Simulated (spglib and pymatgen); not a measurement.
**Zr9NiMo4 in P6₃/mmc**

Space group P6₃/mmc (No. 194); a = b = 8.8377 Å, c = 8.3978 Å, α = β = 90.00°, γ = 120.00°

```csv
atom,site,symmetry,x,y,z
Zr,12k,.m.,0.1990,0.3981,0.0557
Zr,6h,mm2,0.5411,0.0822,0.2500
Ni,2c,-6m2,0.3333,0.6667,0.2500
Mo,6h,mm2,0.2199,0.1100,0.2500
Mo,2a,-3m.,0.0000,0.0000,0.0000
```

The cell is strained by +2 % along [010]; perpendicular directions and fractional coordinates are kept.

Question: What space group results, and how do the sites split?

Answer: Orthorhombic, point group mmm (order 8, from 24), Pearson symbol oS56. Sites in one of the equivalent settings:

Space group Cmcm (No. 63); a = 9.015 Å, b = 15.307 Å, c = 8.398 Å, α = β = γ = 90.00°

```json
[
 {"atom": "Zr", "site": "16h", "symmetry": "1", "x": "0.2986", "y": "0.0995", "z": "0.0557"},
 {"atom": "Zr", "site": "8f", "symmetry": "m..", "x": "0.0000", "y": "0.1990", "z": "0.5557"},
 {"atom": "Zr", "site": "8g", "symmetry": "..m", "x": "0.1884", "y": "0.2705", "z": "0.2500"},
 {"atom": "Zr", "site": "4c", "symmetry": "m2m", "x": "0.0000", "y": "0.4589", "z": "0.2500"},
 {"atom": "Ni", "site": "4c", "symmetry": "m2m", "x": "0.0000", "y": "0.6667", "z": "0.2500"},
 {"atom": "Mo", "site": "8g", "symmetry": "..m", "x": "0.1649", "y": "0.0550", "z": "0.7500"},
 {"atom": "Mo", "site": "4c", "symmetry": "m2m", "x": "0.0000", "y": "0.1100", "z": "0.2500"},
 {"atom": "Mo", "site": "4a", "symmetry": "2/m..", "x": "0.0000", "y": "0.0000", "z": "0.0000"}
]
```

The structure is the DFT-relaxed one (GGA, GGA+U or r2SCAN) of Materials Project entry mp-1193397. Worked out with spglib and pymatgen to 0.01 Å.
